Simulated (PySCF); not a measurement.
Gas-phase reaction: 2 GaH3 + F2 ⇌ 2 GaF + 3 H2

Computed with PySCF (xtb for GFN2) and rigid-rotor harmonic-oscillator thermochemistry at 1 bar. † marks an energy on the PBE0/def2-TZVP geometry and frequencies; other levels use their own. CCSD(T) freezes the core. 6-31G* has spherical d functions here. All species are closed-shell singlets. B3LYP is the form with VWN-RPA correlation. Ga: all electrons, no relativistic terms. GaH3: computed as isolated molecules; such fragments, hydroxides, amides, oligomers or adducts are transient or little studied in the gas. CCSD(T) isn't extrapolated to the basis-set limit; its ΔH°(298 K) is -696.2 kJ in def2-SVP and -711.5 kJ in def2-TZVPP. The harmonic model lacks anharmonicity and excited electronic states, which grow with temperature; levels with a mode under 35 cm⁻¹ are left out.

ΔH° and ΔS° at 298 K: B3LYP/def2-TZVP† -765 kJ, 208 J/K; CCSD(T)/def2-TZVPP† -711 kJ, 208 J/K; GFN2-xTB -898 kJ, 208 J/K; HF/6-31G* -713 kJ, 208 J/K.

Q: With the heat capacities included, give log10 K (1 bar) at 500, 800, 1400, 1600, 1800 K from B3LYP/def2-TZVP†, CCSD(T)/def2-TZVPP†, GFN2-xTB, HF/6-31G*.

A: 
```csv
T (K),B3LYP/def2-TZVP†,CCSD(T)/def2-TZVPP†,GFN2-xTB,HF/6-31G*
500,91.0,85.4,104.8,85.5
800,61.3,57.8,69.8,57.9
1400,40.0,38.0,44.7,38.1
1600,36.5,34.7,40.5,34.8
1800,33.7,32.1,37.2,32.2
```
